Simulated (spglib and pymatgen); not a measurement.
Space group Fd-3m, origin choice 1 (No. 227); a = b = c = 10.2974 Å, α = β = γ = 90.00°

| atom | site | symmetry | x | y | z |
|---|---|---|---|---|---|
| Mn | 16c | .-3m | 0.1250 | 0.1250 | 0.1250 |
| Sb | 16d | .-3m | 0.6250 | 0.6250 | 0.6250 |
| O | 8a | -43m | 0.0000 | 0.0000 | 0.0000 |
| O | 48f | 2.mm | 0.0000 | 0.0000 | 0.2973 |

### Question
Describe the stacking of atomic layers parallel to (211) and the surface mesh of an ideal cut.

### Answer
Surface mesh 7.281 Å × 17.836 Å, angle 90.0°, area 129.87 Å². The stacking repeats (up to a lateral shift) every 2.102 Å. Layers (atoms within 0.1 Å grouped), per mesh:

```json
[
 {"layer": "1", "height (Å)": "0.00", "atoms": "O2", "gap to next (Å)": "0.40"},
 {"layer": "2", "height (Å)": "0.40", "atoms": "O2 Mn2 Sb2", "gap to next (Å)": "0.40"},
 {"layer": "3", "height (Å)": "0.80", "atoms": "O2", "gap to next (Å)": "0.45"},
 {"layer": "4", "height (Å)": "1.25", "atoms": "O4", "gap to next (Å)": "0.20"},
 {"layer": "5", "height (Å)": "1.45", "atoms": "Mn2 Sb2", "gap to next (Å)": "0.20"},
 {"layer": "6", "height (Å)": "1.65", "atoms": "O4", "gap to next (Å)": "0.45"}
]
```

Coordinates from mp-1190856 of the Materials Project (computed, not measured). By spglib and pymatgen, symprec 0.01 Å.
